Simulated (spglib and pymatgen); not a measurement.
**CsBr₂F₇: a form to analyse**

The cell below is in an arbitrary setting: basis, origin, orientation and order of atoms are not standard.

```
CELL_PARAMETERS angstrom
      7.63647     8.04726     0.00000
    -15.23000    -8.04726    11.98814
      7.63647     0.00000     0.00000
ATOMIC_POSITIONS crystal
  Br 0.20216 0.21708 0.08417
  Br 0.70776 0.57678 0.21797
  Br 0.16416 0.67908 0.62257
  Br 0.95036 0.31938 0.19697
  Br 0.85776 0.07678 0.56797
  Br 0.64396 0.71708 0.14237
  Br 0.60596 0.17908 0.68077
  Br 0.10036 0.81938 0.54697
  Cs 0.29746 0.00778 0.17667
  Cs 0.67806 0.88838 0.92087
  Cs 0.13006 0.50778 0.84407
  Cs 0.51066 0.38838 0.58827
  F  0.21376 0.74088 0.19967
  F  0.87046 0.27928 0.46397
  F  0.44656 0.58548 0.96147
  F  0.13636 0.08548 0.77167
  F  0.70806 0.61688 0.03057
  F  0.93766 0.11688 0.30097
  F  0.99036 0.89858 0.88637
  F  0.10006 0.77928 0.73437
  F  0.67176 0.31068 0.99327
  F  0.83536 0.85128 0.33437
  F  0.77396 0.04318 0.81037
  F  0.08376 0.85298 0.40497
  F  0.97276 0.54488 0.43057
  F  0.21876 0.39858 0.15797
  F  0.38986 0.10198 0.88377
  F  0.12816 0.15528 0.53147
  F  0.41826 0.29418 0.88117
  F  0.36156 0.81068 0.80347
  F  0.27916 0.35128 0.39057
  F  0.72436 0.54318 0.35997
  F  0.59436 0.65528 0.56527
  F  0.52896 0.04488 0.37437
  F  0.81776 0.49758 0.87857
  F  0.03416 0.35298 0.95457
  F  0.58936 0.99758 0.60697
  F  0.58206 0.79418 0.21737
  F  0.22606 0.60198 0.54757
  F  0.67996 0.24088 0.23347
```

Task: Determine the space group and list the independent atoms.

Result: Monoclinic, point group 2/m, Pearson symbol mP40; the primitive cell holds 40 atoms. Sites, in one of the equivalent choices of origin:

Space group P2₁/c (No. 14); a = 7.636 Å, b = 8.047 Å, c = 14.191 Å, α = γ = 90.00°, β = 122.35°

```tsv
atom	site	symmetry	x	y	z
Cs	4e	1	0.1221	0.4163	0.1903
Br	4e	1	0.2395	0.9250	0.1213
Br	4e	1	0.4808	0.2791	0.0190
F	4e	1	0.3897	0.1142	0.2005
F	4e	1	0.0841	0.7331	0.0428
F	4e	1	0.0473	0.9752	0.1549
F	4e	1	0.5333	0.3852	0.4188
F	4e	1	0.7300	0.2219	0.1532
F	4e	1	0.4168	0.4181	0.0961
F	4e	1	0.2341	0.1551	0.3874
```

Structure: Materials Project mp-1198032, relaxed with DFT. Analysis: spglib and pymatgen, 0.01 Å.
